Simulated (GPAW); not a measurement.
**1 ML Cr on W(001), 3 substrate layers: which magnetic order is lowest**

A self-consistent run ends on one state, which hangs on the start. Several orders of 1 ML Cr on W(001), 3 substrate layers are started in GPAW and their energies compared.

Calculated with GPAW 26.7.0; PBE; plane waves with GPAW's PAW setups, scalar-relativistic.

This is a report of a sequence of runs, with most program output left out.

## Step 1: The starting structure

The cell holds 4 atoms: 3 W and 1 Cr. Its edges and angles: a = 3.165 Å, b = 3.165 Å, c = 18.585 Å, α = 90.0°, β = 90.0°, γ = 90.0°. pseudomorphic film on the substrate's lattice, hard-sphere layer spacings, unrelaxed, 14 A of vacuum. Vacuum lies along c.

## Step 2: Run 1 (ferro +)

Parallel moments need no larger cell; this start tests for a ferromagnetic state only.

order1.py

```python
import json
import numpy as np
from ase import Atoms
from ase.parallel import paropen, parprint
from gpaw import GPAW

atoms = Atoms(['W', 'W', 'W', 'Cr'],
    cell=[[3.16469, 0.0, 0.0],
         [0.0, 3.16469, 0.0],
         [0.0, 0.0, 18.584806]],
    scaled_positions=[[0.0, 0.0, 0.376652],
         [0.5, 0.5, 0.461794],
         [0.0, 0.0, 0.546935],
         [0.5, 0.5, 0.623348]],
    pbc=True,
    magmoms=[0.0, 0.0, 0.0, 2.5])
atoms.calc = GPAW(mode={'name': 'pw', 'ecut': 500},
    xc='PBE',
    kpts={'size': (10, 10, 1), 'gamma': True},
    occupations={'name': 'fermi-dirac', 'width': 0.05},
    convergence={'density': 1e-05, 'energy': 1e-05},
    maxiter=250,
    symmetry={'tolerance': 1e-4},
    txt='order1.txt')
e = atoms.get_potential_energy(force_consistent=True)
res = {'free_energy': e, 'energy_sigma0': atoms.get_potential_energy(), 'fermi_energy': atoms.calc.get_fermi_level()}
res['moments'] = atoms.get_magnetic_moments().tolist()
res['total'] = atoms.get_magnetic_moment()
parprint('site moments (muB):', np.round(res['moments'], 3))
parprint(f"total moment: {res['total']:.3f} muB")
parprint(f'free energy: {e:.6f} eV')
atoms.calc.write('order1.gpw')
with paropen('results.json', 'w') as f:
    json.dump(res, f)
```

Started as:

```
OMP_NUM_THREADS=1 mpirun -n 4 gpaw python order1.py > order1.log
```

Wall time 1.8 min (4 MPI ranks of Arm Neoverse V1, shared host); peak memory 1 GiB.

Spin moment in the augmentation sphere by atom:

| atom | spin moment in the augmentation sphere (μB) |
| --- | --- |
| W1 | -0.24 |
| W2 | 0.11 |
| W3 | -0.45 |
| Cr4 | 2.53 |

This step gave:

```
magnetization : 2.059 μB
final state   : ferromagnetic
```

After 28 cycles the largest moment stands at 2.53 μB.

## Step 3: Run 2 (antiferro q=(1/2,1/2,0) +-)

Reversing part of the moments tests the sign of the couplings between them.

This order needs a doubled cell of 8 atoms. Its mesh is chosen so that both cells sample the same points.

order2.py

```python
import json
import numpy as np
from ase import Atoms
from ase.parallel import paropen, parprint
from gpaw import GPAW

atoms = Atoms(['W', 'W', 'W', 'W', 'W', 'W', 'Cr', 'Cr'],
    cell=[[6.32938, 0.0, 0.0],
         [3.16469, 3.16469, 0.0],
         [0.0, 0.0, 18.584806]],
    scaled_positions=[[0.0, 0.0, 0.376652],
         [0.5, 0.0, 0.376652],
         [0.0, 0.5, 0.461794],
         [0.5, 0.5, 0.461794],
         [0.0, 0.0, 0.546935],
         [0.5, 0.0, 0.546935],
         [0.0, 0.5, 0.623348],
         [0.5, 0.5, 0.623348]],
    pbc=True,
    magmoms=[0.0, 0.0, 0.0, 0.0, 0.0, 0.0, 2.5, -2.5])
atoms.calc = GPAW(mode={'name': 'pw', 'ecut': 500},
    xc='PBE',
    kpts={'size': (5, 10, 1), 'gamma': True},
    occupations={'name': 'fermi-dirac', 'width': 0.05},
    convergence={'density': 1e-05, 'energy': 1e-05},
    maxiter=250,
    symmetry={'tolerance': 1e-4},
    txt='order2.txt')
e = atoms.get_potential_energy(force_consistent=True)
res = {'free_energy': e, 'energy_sigma0': atoms.get_potential_energy(), 'fermi_energy': atoms.calc.get_fermi_level()}
res['moments'] = atoms.get_magnetic_moments().tolist()
res['total'] = atoms.get_magnetic_moment()
parprint('site moments (muB):', np.round(res['moments'], 3))
parprint(f"total moment: {res['total']:.3f} muB")
parprint(f'free energy: {e:.6f} eV')
atoms.calc.write('order2.gpw')
with paropen('results.json', 'w') as f:
    json.dump(res, f)
```

Started as:

```
OMP_NUM_THREADS=1 mpirun -n 4 gpaw python order2.py > order2.log
```

Elapsed: 43 min, on 4 MPI ranks; peak memory 2.1 GiB.

The run was cut off at its time limit.

It was cut off while still iterating. More time helps where the residual falls; where it has stalled, the mixing must change.

## Step 4: Run 3 (antiferro q=(0,1/2,0) +-)

An opposed order shows whether the pairs that it reverses prefer unlike signs.

The cell is doubled to 8 atoms to hold this order. Its mesh is chosen so that both cells sample the same points.

order3.py

```python
import json
import numpy as np
from ase import Atoms
from ase.parallel import paropen, parprint
from gpaw import GPAW

atoms = Atoms(['W', 'W', 'W', 'W', 'W', 'W', 'Cr', 'Cr'],
    cell=[[3.16469, 0.0, 0.0],
         [0.0, 6.32938, 0.0],
         [0.0, 0.0, 18.584806]],
    scaled_positions=[[0.0, 0.0, 0.376652],
         [0.0, 0.5, 0.376652],
         [0.5, 0.25, 0.461794],
         [0.5, 0.75, 0.461794],
         [0.0, 0.0, 0.546935],
         [0.0, 0.5, 0.546935],
         [0.5, 0.25, 0.623348],
         [0.5, 0.75, 0.623348]],
    pbc=True,
    magmoms=[0.0, 0.0, 0.0, 0.0, 0.0, 0.0, 2.5, -2.5])
atoms.calc = GPAW(mode={'name': 'pw', 'ecut': 500},
    xc='PBE',
    kpts={'size': (10, 5, 1), 'gamma': True},
    occupations={'name': 'fermi-dirac', 'width': 0.05},
    convergence={'density': 1e-05, 'energy': 1e-05},
    maxiter=250,
    symmetry={'tolerance': 1e-4},
    txt='order3.txt')
e = atoms.get_potential_energy(force_consistent=True)
res = {'free_energy': e, 'energy_sigma0': atoms.get_potential_energy(), 'fermi_energy': atoms.calc.get_fermi_level()}
res['moments'] = atoms.get_magnetic_moments().tolist()
res['total'] = atoms.get_magnetic_moment()
parprint('site moments (muB):', np.round(res['moments'], 3))
parprint(f"total moment: {res['total']:.3f} muB")
parprint(f'free energy: {e:.6f} eV')
atoms.calc.write('order3.gpw')
with paropen('results.json', 'w') as f:
    json.dump(res, f)
```

Started as:

```
OMP_NUM_THREADS=1 mpirun -n 4 gpaw python order3.py > order3.log
```

The job ended after 5.6 min (4 MPI ranks; peak memory 1.8 GiB; 22 min of CPU time).

Spin moment in the augmentation sphere by atom:

| atom | spin moment in the augmentation sphere (μB) |
| --- | --- |
| W1 | 0.00 |
| W2 | 0.00 |
| W3 | -0.02 |
| W4 | 0.02 |
| W5 | 0.00 |
| W6 | 0.00 |
| Cr7 | 2.43 |
| Cr8 | -2.43 |

Read from the output:

```yaml
magnetization: 0 μB
final_state: antiferromagnetic
```

It lies 113 meV a seeded atom over the first start, and its largest moment is 2.43 μB against 2.53 μB.

## Step 5: Start 4: no spin polarisation

A run without seeds gives the energy of the state without moments.

nospin.py

```python
import json
import numpy as np
from ase import Atoms
from ase.parallel import paropen, parprint
from gpaw import GPAW

atoms = Atoms(['W', 'W', 'W', 'Cr'],
    cell=[[3.16469, 0.0, 0.0],
         [0.0, 3.16469, 0.0],
         [0.0, 0.0, 18.584806]],
    scaled_positions=[[0.0, 0.0, 0.376652],
         [0.5, 0.5, 0.461794],
         [0.0, 0.0, 0.546935],
         [0.5, 0.5, 0.623348]],
    pbc=True)
atoms.calc = GPAW(mode={'name': 'pw', 'ecut': 500},
    xc='PBE',
    kpts={'size': (10, 10, 1), 'gamma': True},
    occupations={'name': 'fermi-dirac', 'width': 0.05},
    convergence={'density': 1e-05, 'energy': 1e-05},
    maxiter=250,
    symmetry={'tolerance': 1e-4},
    txt='nospin.txt')
e = atoms.get_potential_energy(force_consistent=True)
res = {'free_energy': e, 'energy_sigma0': atoms.get_potential_energy(), 'fermi_energy': atoms.calc.get_fermi_level()}
parprint(f'free energy: {e:.6f} eV')
atoms.calc.write('nospin.gpw')
with paropen('results.json', 'w') as f:
    json.dump(res, f)
```

Started as:

```
OMP_NUM_THREADS=1 mpirun -n 4 gpaw python nospin.py > nospin.log
```

Run time: 38 s. Hardware: 4 MPI ranks; peak memory 0.88 GiB; 2.5 min of CPU time.

This step gave:

```
final state : non-magnetic (no spin polarisation)
```

It lies 407 meV a seeded atom over the first start.

## Step 6: Energies of the orders

These are free energies at a smearing of 0.05 eV, so its entropy term is in the differences. They are divided by the number of seeded atoms, so that cells of unlike size compare. Wavevectors q in the names are fractions of the reciprocal vectors of the first run's cell.

Orders:

| start | final state | typed order kept | energy over the lowest (meV a seeded atom) | largest site moment (μB) | net moment (μB a primitive cell) | mesh matched | CPU time (s) |
| --- | --- | --- | --- | --- | --- | --- | --- |
| ferro + | ferromagnetic | yes | 0 | 2.526 | 2.059 | yes | 421.1 |
| antiferro q=(0,1/2,0) +- | antiferromagnetic | yes | 112.5 | 2.429 | 0 | yes | 1349 |
| no spin polarisation | non-magnetic | - | 407.4 | 0 | 0 | yes | 149.9 |

## Step 7: Summary of results

```yaml
lowest_state_found: ferromagnetic (typed ferro +)
largest_site_moment: 2.53 μB
next_state: antiferromagnetic, 113 meV a seeded atom higher
energy_gained_by_spin_polarisation: 407 meV a seeded atom
```

What this shows: The lowest state found is ferromagnetic, reached from the start ferro +, with moments up to 2.53 μB. The next state costs 113 meV a seeded atom. 1 start gave no converged result and is missing from the ranking; where cut off, the energy had nearly settled, +318.3 meV a seeded atom from the lowest. Only 4 starts are shown; other collinear patterns, canted and longer-period orders are not.

[Logs and program files are shortened in this print: banners, set-up blocks, solver, clock and traceback lines can be left out without a mark of their own.]

[Logs are printed without paths, hosts, clocks, repeated set-up lines and the standing remarks that a program may print on its own settings, such as how far it seeks lower states.]

[Hosts, paths, dates, database ids (printed as entryN), source tags and the programs' standing remarks are cut or masked in the printed files.]

[Where a cell is said to come from a database of computed structures, the database is the Materials Project.]
